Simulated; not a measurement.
# Ba3PN (model cell, started as antiperovskite): following an unstable mode, part 3 of 3

Which phase does Ba3PN (model cell, started as antiperovskite) fall into along its unstable mode, and how much energy does it gain?

DFT PBEsol, scalar-relativistic, plane waves, PAW; PAW set soft_1.

So far. Step 5 (Energy along the mode, all amplitudes (two of the runs …): The lowest of the steps tried is at 0.22 Å, 7.50 meV/atom below the parent; the bottom of the well need not coincide with a step. Step 7 (The new phase in its own primitive cell): The largest force component left is 0.80 meV/Å and the pressure is 0.000 GPa, within the tolerances set. The cell now holds 29.76 Å³/atom. The relaxed cell has a, b, c = 5.080, 7.432, 7.884 Å (conventional setting).

The structure was built from a prototype and need not be the compound's stable phase.

## (8) Modes of the new phase, k-mesh 6×6×6, occupations fixed

A relaxed structure may still be a saddle point, so its zone-centre modes are computed. The response to a homogeneous field gives the Born charges and the dielectric tensor.

The input, input.yaml:

```yaml
crystal:
  lattice:
    - [5.0795332619, 0.0, 0.0]
    - [0.0, 3.7160028768, 3.942246131]
    - [0.0, -3.7160028768, 3.942246131]
  atoms:
    - { symbol: P, position: [0.0, 0.0393257912, 0.0393257912] }
    - { symbol: "N", position: [0.5, 0.5414633643, 0.5414633643] }
    - { symbol: Ba, position: [0.5, 0.4842636815, 0.9945177223] }
    - { symbol: Ba, position: [0.5, 0.9945177223, 0.4842636815] }
    - { symbol: Ba, position: [0.0, 0.4679334613, 0.4679334613] }
kpoints:
  mp_grid: { grid: [6, 6, 6] }
hamiltonian:
  xc: pbesol
  pseudopotentials: { kind: paw, paw: { folder: soft_1 }, xc_functional: pbe }
scf:
  occupations: { method: fixed }
output:
  eigenvalues: true
phonons:
  method: dfpt
  dielectric: true
  rigid_motions: translations
```

On the command line:

```bash
$ dft run input.yaml --threads 4 --pin off --max-ram 16384MiB --backend cpu --events-out ev --progress --plain --runs-dir out
```

Numbers of over 12 decimals in the logs are rounded to 6 here.

Output:

```text
[...]
Crystal: 5 atoms, lattice volume = 148.824 Å³
Basis set: ecut = 420 eV, 2901 PW (Γ), exchange–correlation on 72×80×80 points (8 copies of the dense FFT grid, shifted against one another)
Bands: 25, of which v1, the nominal top of the filled ones, is band 20 counted from 1 (19 counted from 0)
Symmetry: 4 space group operations
k-points: 112 of 216 (irreducible under 1 space group operation, time reversal used)
[...]
SCF iter   1: F=—  HF=-18710.862167 eV  |F-HF|=—  |Δ(HF+E_count)|=         —  Δρ=2.42e-2  dr2=1.96e0  ethr=3.10e-3  ⟨swp⟩=6.2  Hψ=13287  notcnv=0  defer=276
[...]
SCF iter  11: F=-18710.385019 eV  HF=-18710.385019 eV  |F-HF|=7.28e-12  |Δ(HF+E_count)|=  3.64e-11  Δρ=7.19e-8  dr2=1.39e-11  ethr=1.00e-12  ⟨swp⟩=15.9  Hψ=21799  notcnv=0
SCF 1 converged in 11 iterations: F = -18710.385019 eV  dr2 = 1.39e-11
[...]
NSCF: frozen V_eff on 2 k-points
DFPT response loops at Γ: preconditioner auto → Resta (q_TF=auto, 2.192 Å⁻¹)  ε∞=10.9 (no band partly filled); β = 1.00, the filter's whole step (`scf.mixing.beta` (0.50) is not read by the response loops at its default; to damp them type it under 1.00, their step now; it binds the ground state too); Broyden in place of MSR1
── the response to a field inside a basis, on 10×10×10 k-points: an SCF that follows is theirs, and a resumed run solves both again ──
Bands: 21, of which v1, the nominal top of the filled ones, is band 20 counted from 1 (19 counted from 0)
k-points: 150 of 1000 (time reversal used)
[...]
Eigensolver: Dense (150 Hₖ)
SCF iter   1: F=—  HF=-18710.371861 eV  |F-HF|=—  |Δ(HF+E_count)|=         —  Δρ=8.57e-5  dr2=3.45e-6  ethr=1.00e-1
[...]
SCF iter   4: F=-18710.371865 eV  HF=-18710.371865 eV  |F-HF|=1.91e-9  |Δ(HF+E_count)|=   6.40e-8  Δρ=3.08e-6  dr2=2.06e-8  ethr=1.44e-9
SCF 1 converged in 4 iterations: F = -18710.371865 eV  dr2 = 2.06e-8
[...]
WARN: field response: ε∞ stands inside a basis, on 10×10×10 points; the force constants stand on the 6×6×6 k-mesh, whose period is 9.49 times the interband length at k = (0.0000, 0.0000, 0.0000), direct gap 0.505 eV, under 14: take them and everything formed from them as unconverged, and compare with a denser kpoints.mp_grid
SCF converged after 11 iterations
Free energy (F): -18710.385019 eV
[...]
Internal energy: -18710.385019 eV  (E = F + TS)
E sigma→0 (E₀):  -18710.385019 eV
Fermi energy:    8.433641 eV
[...]
--- Band table (eV; the first three rows and the last of 112) ---
  k-point 0: bands = [... 16 lower, 7.4832, 8.0079, 8.1669, 8.4336, 8.9385, 9.3197, 9.3473, 9.6381, ... 1 higher]
  k-point 1: bands = [... 16 lower, 7.4177, 7.8353, 8.0615, 8.2660, 9.1659, 9.4122, 9.5198, 10.0865, ... 1 higher]
  k-point 2: bands = [... 16 lower, 7.4440, 7.5370, 7.9130, 8.1891, 9.6242, 9.9313, 10.0216, 10.9297, ... 1 higher]
  k-point 111: bands = [... 16 lower, 6.2972, 7.7234, 7.7241, 7.7989, 10.1998, 10.5827, 10.6159, 10.6421, ... 1 higher]
--- Phonons (Γ-DFPT): 12 representative perturbations + reference, on 112 of 216 k-points (Σ response iterations 38) ---
  k mesh reduced under 1 symmetry operation, with k and −k counted as one. Each operation leaves every solved perturbation unchanged. A smaller set is not considered because the run solves the response to a homogeneous field
  ASR residual: 6.836e-5 → 0.000e0 eV/Å²; symmetrization residual: 3.251e-5 eV/Å²
  ASR residual per site (eV/Å²): 4.23e-5 1.61e-5 6.84e-5 6.84e-5 6.04e-6
[...]
ε∞ (high-frequency dielectric tensor):
       10.166105    -0.000000    -0.000000
       -0.000000    10.237113    -0.000000
       -0.000000    -0.000000     9.414473
  softest optical mode at Γ: -28.15 cm⁻¹; the repairs (sum rule, projections) moved no ω² at Γ by more than (3.16 cm⁻¹)²
  Born effective charges Z* (e; rows j = field, columns β = displacement):
    site 0:
        -3.51319    0.00000    0.00000
         0.00000   -3.63043   -0.00000
         0.00000   -0.00000   -3.33063
    site 1:
        -4.64262    0.00000    0.00000
         0.00000   -4.47323    0.00000
         0.00000    0.00000   -3.64244
    site 2:
         2.23157   -0.00000   -0.00000
        -0.00000    2.96055   -0.61982
        -0.00000   -0.39268    2.57396
    site 3:
         2.23157   -0.00000   -0.00000
        -0.00000    2.96055    0.61982
        -0.00000    0.39268    2.57396
    site 4:
         3.69266    0.00000   -0.00000
         0.00000    2.18256   -0.00000
        -0.00000   -0.00000    1.82515
  Z* charge neutrality: 4.220e-3 e pre-enforcement
  solved inside a basis spanned on kpoints, on 10×10×10 k-points, its susceptibility summed on 12×12×12: ε∞ is read to err by 4.2e-2, Z* by 2.5e-2 e (field_mesh: kpoints solves on kpoints); Z* is corrected for what the basis lacks
  optical modes at Γ without the LO–TO term, one row a degenerate level:
      ω (cm⁻¹)  modes    IR ((D/Å)²/amu)
        -28.15      1             0.7639
         28.21      1             0.0000
         54.70      1             1.2512
         62.04      1            12.1593
         78.34      1            17.4856
         96.45      1             0.3943
        112.70      1             8.4289
        120.69      1             0.8147
        132.48      1             0.1350
        177.93      1            30.7787
        308.35      1            23.1376
        311.26      1            32.9115
  optical modes at Γ + LO–TO along q̂ = [1.0000, 0.0000, 0.0000]:
      ω (cm⁻¹)  modes    IR ((D/Å)²/amu)
        -28.15      1             0.7639
         28.21      1             0.0000
         54.70      1             1.2512
         62.04      1            12.1593
         95.89      1             0.0142
        112.70      1             8.4289
        116.83      1             1.1824
        120.69      1             0.8147
        132.48      1             0.1350
        304.71      1            47.4620
[...]
optical modes at Γ + LO–TO along q̂ = [0.0000, 1.0000, 0.0000]:
      ω (cm⁻¹)  modes    IR ((D/Å)²/amu)
[...]
optical modes at Γ + LO–TO along q̂ = [0.0000, 0.0000, 1.0000]:
      ω (cm⁻¹)  modes    IR ((D/Å)²/amu)
        -28.15      1             0.7639
         28.21      1             0.0000
         60.56      1             0.1514
         62.04      1            12.1593
         78.34      1            17.4856
         96.45      1             0.3943
        120.69      1             0.8147
        131.93      1             0.0643
        149.22      1             4.0742
        177.93      1            30.7787
        311.26      1            32.9115
        367.62      1            28.6628
```

Elapsed: 3.9 min, on 4 threads of Arm Neoverse V2, shared host; peak memory 2.4 GiB; 15 min of CPU time.

Numbers from this step:

- sum-rule residual before enforcement: 6.84e-5 eV/Å²
- miss of the charge sum rule: 0.004220 e
- estimated error of the dielectric tensor: 0.04151
- estimated error of the Born charges: 0.02520 e
- point group: mm2
- highest optical mode at the zone centre (no LO-TO term): 311.3 cm⁻¹
- lowest optical zone-centre mode: -28.15 cm⁻¹
- mean high-frequency dielectric constant: 9.939
- largest Born charge (third of the trace): -4.253 e
- top of the zone-centre spectrum with the field: 387.2 cm⁻¹

Patterns of degenerate modes are one choice out of their space. Modes at Γ, with each element's share of the kinetic energy (negative means imaginary):

```csv
mode,frequency (cm⁻¹),symmetry,P %,N %,Ba %
1,-28.1,B2,3,0,97
2,0.0,acoustic,7,3,90
3,0.0,acoustic,7,3,90
4,0.0,acoustic,7,3,90
5,28.2,A2,0,0,100
6,54.7,A1,4,1,95
7,62.0,B2,77,1,23
8,78.3,B1,35,15,51
9,96.5,B1,58,14,28
10,112.7,A1,82,0,18
11,120.7,B2,13,2,85
12,132.5,A1,7,3,90
13,177.9,B1,0,69,31
14,308.4,A1,0,93,7
15,311.3,B2,0,94,5
```

Displacements in mode 1 (-28.1 cm⁻¹), the largest set to 1:
```
P1   0.00 -0.49  0.00
N2   0.00 -0.21  0.00
Ba3  0.00 -0.43 -0.44
Ba4  0.00 -0.43  0.44
Ba5  0.00  1.00  0.00
```

Displacements in mode 15 (311.3 cm⁻¹), the largest set to 1:
```
P1   0.00 -0.05  0.00
N2   0.00  1.00  0.00
Ba3  0.00 -0.05  0.03
Ba4  0.00 -0.05 -0.03
Ba5  0.00  0.00  0.00
```

Optical modes at the zone centre, without and with the macroscopic field of the longitudinal modes; each column is sorted by frequency, so a row need not hold one and the same mode. Modes with and without the field, by row:

```csv
rank among optical modes,no field (cm⁻¹),"q along (1, 0, 0) (cm⁻¹)","q along (0, 1, 0) (cm⁻¹)","q along (0, 0, 1) (cm⁻¹)"
1,-28.1,-28.1,-24.4,-28.1
2,28.2,28.2,28.2,28.2
3,54.7,54.7,54.7,60.6
4,62,62,78.3,62
5,78.3,95.9,96.5,78.3
6,96.5,112.7,111.3,96.5
7,112.7,116.8,112.7,120.7
8,120.7,120.7,132.5,131.9
9,132.5,132.5,134.3,149.2
10,177.9,304.7,177.9,177.9
11,308.4,308.4,308.4,311.3
12,311.3,311.3,387.2,367.6
```

Born charge (rows field, columns displacement) (e), principal values of the symmetric part by kind of site:

```csv
atom,atoms with these values,low,middle,high,mean
P1,1,-3.63,-3.51,-3.33,-3.49
N2,1,-4.64,-4.47,-3.64,-4.25
Ba3,2,2.23,2.23,3.31,2.59
Ba5,1,1.83,2.18,3.69,2.57
```

In full for N2:

```
-4.64  0.00  0.00
 0.00 -4.47  0.00
 0.00  0.00 -3.64
```

High-frequency dielectric tensor:

```
10.17  0.00  0.00
 0.00 10.24  0.00
 0.00  0.00  9.41
```

Transverse modes; imaginary modes are left out. Lines of the infrared spectrum (strongest = 100):

```csv
position (cm⁻¹),label,relative intensity
28,A2,0.0
55,A1,3.8
62,B2,37
78,B1,53
96,B1,1.2
113,A1,26
121,B2,2.5
132,A1,0.4
178,B1,94
308,A1,70
311,B2,100
```

Before it was imposed, the acoustic sum rule was missed by 6.8e-5 eV/Å² and the charge sum rule by 0.0042 e. Small misses are needed for a sound result but don't prove that mesh and cutoff are converged. The lowest optical mode is imaginary, 28.1i cm⁻¹, so the energy falls along it.

The log warns of the k mesh: “the force constants stand on the 6×6×6 k-mesh, whose period is 9.49 times the interband length at k = (0.0000, 0.0000, 0.0000), direct gap 0.505 eV, under 14: take them and everything formed from them as unconverged”.

## (9) Summary of results

```yaml
unstable_mode_of_the_parent: q = (0, 0, 0), 227i cm⁻¹
depth_at_the_lowest_point_sampled: 7.50 meV/atom
largest_atomic_shift_at_that_point: 0.22 Å
space_group_reached_within_0p01_a: Amm2
energy_gained_over_the_parent_first_relaxation_on_the_mesh_of_the_frozen_mode: 26.1 meV/atom
volume_per_atom_phase_reached: 29.8 Å³
gap_on_the_k_mesh_phase_reached: 0.505 eV
lowest_optical_zone_centre_mode_phase_reached: -28.1 cm⁻¹
highest_optical_mode_at_the_zone_centre_no_lo_to_term_phase_reached: 311 cm⁻¹
```

What this shows: Along this mode the structure falls into Amm2, 26.1 meV/atom below the parent. At the parent's cell the well is 7.499 meV/atom deep on the steps tried, with its lowest point at a shift of 0.22 Å. Relaxing atoms and cell changes the gain by +18.59 meV/atom against the lowest step (energies at zero smearing). Most of the total comes from this relaxation. The new phase still has an imaginary mode at the zone centre of its cell, so it is a saddle point on the way to a lower structure. Of the 6 patterns followed to their end from this parent, this one ends 0.415 meV/atom above the lowest, P4mm. Another end point lies within 1 meV/atom; how such a difference moves with mesh and cutoff was not tested. Each path keeps the symmetry of its pattern, so a lower phase may lie along a pattern not tried. With the field response the log warns that the k mesh is coarse for the force constants too, so the frequencies may not be converged. With no gap, or one that is small against the smearing, the frequencies hang on the k mesh and the smearing, most of all near Kohn anomalies. Spin-orbit coupling is left out, which can matter for the heavy elements here. The PAW files were made for PBE and serve the other functionals too. The starting cell was built on a prototype and not taken from a measurement, so the phase need not exist.

[Logs are printed without paths, hosts, clocks, repeated set-up lines and the standing remarks that a program may print on its own settings, such as how far it seeks lower states.]

[Hosts, paths, dates, database ids (printed as entryN), source tags and the programs' standing remarks are cut or masked in the printed files.]
